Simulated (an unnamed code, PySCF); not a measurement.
C₂H₃BF₂O, SMILES FB1OC[C@H]1F. Atoms are numbered in the order given.

```xyz
9

F      2.0047    -0.2634     0.3723
B      0.7332    -0.3131     0.0427
O     -0.0594    -1.4172     0.0620
C     -1.2298    -0.6136    -0.3128
C     -0.4087     0.6846    -0.4686
F     -0.7932     1.7241     0.3512
H     -1.6986    -1.0212    -1.2210
H     -1.9543    -0.5665     0.5137
H     -0.3469     1.0470    -1.5080
```

The structure is a stationary point at B3LYP-D3(BJ)/def2-SVP. The structure was generated by enumeration; whether it is a known compound was not checked.

Two levels are set side by side: PBE-D3(BJ)/def2-SVP (unnamed code) and B3LYP-D3(BJ)/def2-SVP (unnamed code). Each level has its own optimised geometry; the coordinates shown are those of the second. Frequencies come from the Hessian of PySCF at each geometry. Differences are taken from unrounded values.

```json
[
 {"quantity": "mean bond length (Å)", "B3LYP-D3(BJ)": "1.330", "PBE-D3(BJ)": "1.337", "PBE-D3(BJ) minus B3LYP-D3(BJ)": "0.007"},
 {"quantity": "bond F1–B2 (Å)", "B3LYP-D3(BJ)": "1.314", "PBE-D3(BJ)": "1.324", "PBE-D3(BJ) minus B3LYP-D3(BJ)": "0.009"},
 {"quantity": "bond B2–O3 (Å)", "B3LYP-D3(BJ)": "1.359", "PBE-D3(BJ)": "1.371", "PBE-D3(BJ) minus B3LYP-D3(BJ)": "0.012"},
 {"quantity": "bond B2–C5 (Å)", "B3LYP-D3(BJ)": "1.600", "PBE-D3(BJ)": "1.603", "PBE-D3(BJ) minus B3LYP-D3(BJ)": "0.003"},
 {"quantity": "bond O3–C4 (Å)", "B3LYP-D3(BJ)": "1.468", "PBE-D3(BJ)": "1.475", "PBE-D3(BJ) minus B3LYP-D3(BJ)": "0.007"},
 {"quantity": "bond C4–C5 (Å)", "B3LYP-D3(BJ)": "1.544", "PBE-D3(BJ)": "1.547", "PBE-D3(BJ) minus B3LYP-D3(BJ)": "0.003"},
 {"quantity": "bond C5–F6 (Å)", "B3LYP-D3(BJ)": "1.379", "PBE-D3(BJ)": "1.384", "PBE-D3(BJ) minus B3LYP-D3(BJ)": "0.005"},
 {"quantity": "bond C4–H7 (Å)", "B3LYP-D3(BJ)": "1.100", "PBE-D3(BJ)": "1.109", "PBE-D3(BJ) minus B3LYP-D3(BJ)": "0.009"},
 {"quantity": "bond C4–H8 (Å)", "B3LYP-D3(BJ)": "1.100", "PBE-D3(BJ)": "1.109", "PBE-D3(BJ) minus B3LYP-D3(BJ)": "0.009"},
 {"quantity": "bond C5–H9 (Å)", "B3LYP-D3(BJ)": "1.103", "PBE-D3(BJ)": "1.112", "PBE-D3(BJ) minus B3LYP-D3(BJ)": "0.009"},
 {"quantity": "highest harmonic wavenumber (cm⁻¹)", "B3LYP-D3(BJ)": "3143", "PBE-D3(BJ)": "3072", "PBE-D3(BJ) minus B3LYP-D3(BJ)": "-71"},
 {"quantity": "mean harmonic wavenumber (cm⁻¹)", "B3LYP-D3(BJ)": "1229", "PBE-D3(BJ)": "1192", "PBE-D3(BJ) minus B3LYP-D3(BJ)": "-37"},
 {"quantity": "zero-point energy (kcal/mol)", "B3LYP-D3(BJ)": "36.89", "PBE-D3(BJ)": "35.80", "PBE-D3(BJ) minus B3LYP-D3(BJ)": "-1.10"}
]
```

Exact exchange shortens and stiffens bonds; PBE has none. Differences between two approximate levels are no errors against the true value.
